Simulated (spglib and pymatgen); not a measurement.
Film: Rb2NaInCl6, Fm-3m (No. 225), a = b = c = 10.6067 Å, α = β = γ = 90.00°.

Substrate: CaF2, Fm-3m (No. 225), a = b = c = 5.5160 Å, α = β = γ = 90.00°; face (110).

How well do low-index faces of Rb2NaInCl6 match CaF2 (110)? Give a small common cell within about 3 % in length and 1 % in angle.

One answer among several that fit: lattice matching after Zur and McGill, cells up to 250 Å², about 3 % in length and 1 % in angle, strain as put on the film; geometry alone, chemistry at the interface ignored.

| film face | film meshes | substrate meshes | area (Å²) | side 1 (Å) | side 2 (Å) | angle (°) | strain 1 (%) | strain 2 (%) |
|---|---|---|---|---|---|---|---|---|
| (001) | none | – | – | – | – | – | – | – |
| (110) | 3 | 11 | 236.7 | 12.94 | 18.29 | 90.0 | -0.4 | -0.4 |
| (111) | none | – | – | – | – | – | – | – |
| (211) | none | – | – | – | – | – | – | – |

CaF2: The structure is the DFT-relaxed one (GGA, GGA+U or r2SCAN) of Materials Project entry mp-2741.

Coordinates from mp-989547 of the Materials Project (computed, not measured). By spglib and pymatgen, symprec 0.01 Å.
